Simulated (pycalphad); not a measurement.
CALPHAD calculation (pycalphad, COST 507 light-alloy database (1999)), 1 atm. These are 1990s assessments: newer ones move some temperatures and phases. Kinetics are ignored, which matters at the lower temperatures.

**Question.** How does the equilibrium phase assembly of Zn-1.595Al (wt.%) change on cooling from 577 °C to 27 °C?

**Answer.** 
| T (°C) | phases above | phases below |
|---|---|---|
| 406.0 | liquid | hcp (Zn) + liquid |
| 380.9 | hcp (Zn) + liquid | fcc + hcp (Zn) |
Changes were sought between steps of 10 K, so a narrower field can be missed.
